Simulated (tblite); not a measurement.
C₃H₈ClGe (SMILES [CH2][Ge]([CH3])([CH3])[Cl]), doublet, at a GFN2-xTB geometry; GFN1-xTB in tblite.

The tblite input:
```
$ tblite run mol.xyz --method gfn1 --charge 0 --spin 1 --guess eeq --json tblite.json --no-restart

# file mol.xyz
13

C     -0.68305837     1.77176368    -0.77881214
Ge    -0.07393345     0.02819388    -0.25814201
C      1.57475739    -0.53778847    -1.23747980
C     -1.48542404    -1.37348655    -0.45651371
Cl     0.42643528     0.12953197     1.80601347
H     -0.72044357     2.59780372    -0.09191640
H     -1.00750360     1.98572929    -1.78079424
H      2.38128154     0.16622811    -1.05817881
H      1.88766370    -1.51913946    -0.89391273
H      1.38305960    -0.58433370    -2.30430997
H     -1.09660135    -2.33504469    -0.13520646
H     -2.35020708    -1.12802580     0.15193832
H     -1.79842851    -1.45039674    -1.49247025
```

What does tblite print? Leave out banner, timings and long lists.


```
xTB calculator
 | screened Coulomb repulsion
 | Coulomb electrostatics
 |  * isotropic Klopman-Ohno-Mataga-Nishimoto electrostatics
 |  * onsite third-order electrostatics
 | DFT-D3(BJ) dispersion correction

halogen bonding energy    0.0000000000000E+00 Eh
repulsion energy          1.6898562566761E-01 Eh
dispersion energy        -5.0412664341948E-03 Eh
number of electrons       3.1000000000000E+01 e
integral cutoff           4.0000000000000E+01 bohr

------------------------------------------------------------
  cycle        total energy    energy error   density error
------------------------------------------------------------
      1     -16.52113885277  -1.6685083E+01   4.8849563E-01
      2     -16.52015205007   9.8680270E-04   2.9424790E-01
      3     -16.32255988671   1.9759216E-01   1.5185131E-01
      4     -16.52882476647  -2.0626488E-01   3.0555771E-02
      5     -16.53258254721  -3.7577807E-03   2.3169456E-03
      6     -16.53260844289  -2.5895681E-05   9.2762275E-04
      7     -16.53261099031  -2.5474172E-06   3.4552644E-04
      8     -16.53261150785  -5.1754055E-07   7.9199210E-05
      9     -16.53261151932  -1.1473087E-08   2.2781263E-05
     10     -16.53261152110  -1.7731914E-09   1.4710694E-05
------------------------------------------------------------

electronic energy        -1.6696555880331E+01 Eh
total energy             -1.6532611521098E+01 Eh

Post processing:
 | Mayer-Wiberg bond orders

[Info] JSON dump of results written to 'tblite.json'
```
